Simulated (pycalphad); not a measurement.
CALPHAD calculation (pycalphad, COST 507 light-alloy database (1999)), 1 atm. The data set is of 1999 and partly superseded. Amounts are mole fractions of atoms. Kinetics are ignored, which matters at the lower temperatures.

Q: Give the equilibrium state of Ta-81.3Ti (at.%) at 227 °C.

A: HCP_A3, fraction 0.807, with 99.47 Ti at.%; BCC_A2, fraction 0.193, with 5.2 Ti at.%.

Q: Give the equilibrium state of Ta-81.3Ti (at.%) at 1827 °C.

A: 
```
T = 2100.00 K, P = 101325 Pa, N = 1 mol of atoms
G = -143912 J/mol, H = 67355 J/mol, S = 100.60 J/(mol K)  (SER reference)
chemical potentials (J/mol): Ta -168171, Ti -138332
phase             fraction      x(Ta)      x(Ti)
BCC_A2              0.6815     0.2121     0.7879
LIQUID              0.3185     0.1333     0.8667
```

BCC_A2 is bcc; HCP_A3 is hcp.
